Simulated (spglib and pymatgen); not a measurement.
```cif
data_Cu4Er4Mg2
_chemical_formula_sum 'Er4 Mg2 Cu4'
_space_group_name_H-M_alt 'P4/mbm'
_space_group_IT_number 127
_space_group_name_Hall '-P 4 2ab'
_cell_length_a 7.54031
_cell_length_b 7.54031
_cell_length_c 3.62833
_cell_angle_alpha 90.000
_cell_angle_beta 90.000
_cell_angle_gamma 90.000
loop_
_atom_site_label
_atom_site_type_symbol
_atom_site_symmetry_multiplicity
_atom_site_Wyckoff_symbol
_atom_site_fract_x
_atom_site_fract_y
_atom_site_fract_z
_atom_site_occupancy
Er1 Er 4 h 0.32979 0.17021 0.50000 1
Mg1 Mg 2 a 0.00000 0.00000 0.00000 1
Cu1 Cu 4 g 0.12229 0.37771 0.00000 1
```

**Question.** How many optical modes are there at Γ, of which symmetry, and which show in IR and Raman spectra?

**Answer.** Point group 4/mmm, 10 atoms in the primitive cell, 30 modes. Γ = 2A1g + 2A2g + 2B1g + 2B2g + 2Eg + A1u + 3A2u + 2B1u + 6Eu. Acoustic: A2u + Eu. IR active: 2A2u + 5Eu. Raman active: 2A1g + 2B1g + 2B2g + 2Eg. Silent: 2A2g + A1u + 2B1u. (Labels as in phonopy's character tables, standard setting.)

**Question.** Can this crystal be polar, piezoelectric or chiral, and how many independent tensor components has it?

**Answer.** 
| Quantity | Result |
|---|---|
| Point group | 4/mmm |
| Centre of inversion | yes |
| Chiral (Sohncke) group | no |
| Spontaneous polarisation | forbidden |
| Dielectric tensor | 2 independent; non-zero ε11, ε22, ε33 |
| Piezoelectric tensor | all zero |
| Elastic tensor | 6 independent; non-zero C11, C12, C13, C22, C23, C33, C44, C55, C66 |

(Cartesian frame: a along x, b in the xy plane; Voigt indices.)

The structure is the DFT-relaxed one (GGA, GGA+U or r2SCAN) of Materials Project entry mp-1205745. Analysis: spglib and pymatgen, 0.01 Å.
